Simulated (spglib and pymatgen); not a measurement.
```yaml
crystal:
  lattice:
    - [0.00000, 4.04258, 4.04258]
    - [4.04258, 0.00000, 4.04258]
    - [4.04258, 4.04258, 0.00000]
  atoms:
    - { symbol: Mg, position: [0.50000, 0.50000, 0.50000] }
    - { symbol: Pb, position: [0.75000, 0.75000, 0.75000] }
    - { symbol: Pb, position: [0.25000, 0.25000, 0.25000] }
    - { symbol: W, position: [0.00000, 0.00000, 0.00000] }
    - { symbol: O, position: [0.75831, 0.24169, 0.75831] }
    - { symbol: O, position: [0.24169, 0.75831, 0.24169] }
    - { symbol: O, position: [0.75831, 0.24169, 0.24169] }
    - { symbol: O, position: [0.24169, 0.75831, 0.75831] }
    - { symbol: O, position: [0.75831, 0.75831, 0.24169] }
    - { symbol: O, position: [0.24169, 0.24169, 0.75831] }
```

Write the same structure as an XYZ file.


```xyz
10
Lattice="0.0000 4.0426 4.0426 4.0426 0.0000 4.0426 4.0426 4.0426 0.0000" Properties=species:S:1:pos:R:3 pbc="T T T"
Mg     4.0426     4.0426     4.0426
Pb     6.0639     6.0639     6.0639
Pb     2.0213     2.0213     2.0213
W      0.0000     0.0000     0.0000
O      4.0426     6.1311     4.0426
O      4.0426     1.9541     4.0426
O      1.9541     4.0426     4.0426
O      6.1311     4.0426     4.0426
O      4.0426     4.0426     6.1311
O      4.0426     4.0426     1.9541
```

Structure: Materials Project mp-20056, relaxed with DFT. By spglib and pymatgen, symprec 0.01 Å.
